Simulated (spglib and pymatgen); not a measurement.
Space group I4/mcm (No. 140); a = b = 5.0914 Å, c = 4.2303 Å, α = β = γ = 90.00°

| atom | site | symmetry | x | y | z |
|---|---|---|---|---|---|
| Fe | 8h | m.2m | 0.3325 | 0.1675 | 0.0000 |
| B | 4a | 422 | 0.0000 | 0.0000 | 0.2500 |

In the conventional cell, repeated periodically, the Fe atom at (0.3325, 0.1675, 0.0000) of the first cell is removed; no atom relaxes.

Problem. What space group results, and how do the sites split?

Solution. Orthorhombic, point group mm2 (order 4, from 16), Pearson symbol oS22. Geometry alone; nothing is said of energy. Sites in one of the equivalent settings:

Space group Amm2 (No. 38); a = 4.230 Å, b = c = 7.200 Å, α = β = γ = 90.00°

```json
[
 {"atom": "Fe", "site": "4d", "symmetry": "m..", "x": "0.0000", "y": "0.3325", "z": "0.0000"},
 {"atom": "Fe", "site": "4e", "symmetry": "m..", "x": "0.5000", "y": "0.3325", "z": "0.5000"},
 {"atom": "Fe", "site": "2b", "symmetry": "mm2", "x": "0.5000", "y": "0.5000", "z": "0.1675"},
 {"atom": "B", "site": "8f", "symmetry": "1", "x": "0.2500", "y": "0.2500", "z": "0.2500"},
 {"atom": "Fe", "site": "2b", "symmetry": "mm2", "x": "0.5000", "y": "0.5000", "z": "0.8325"},
 {"atom": "Fe", "site": "2a", "symmetry": "mm2", "x": "0.0000", "y": "0.0000", "z": "0.1675"}
]
```

Structure: Materials Project mp-1915, relaxed with DFT. Worked out with spglib and pymatgen to 0.01 Å.
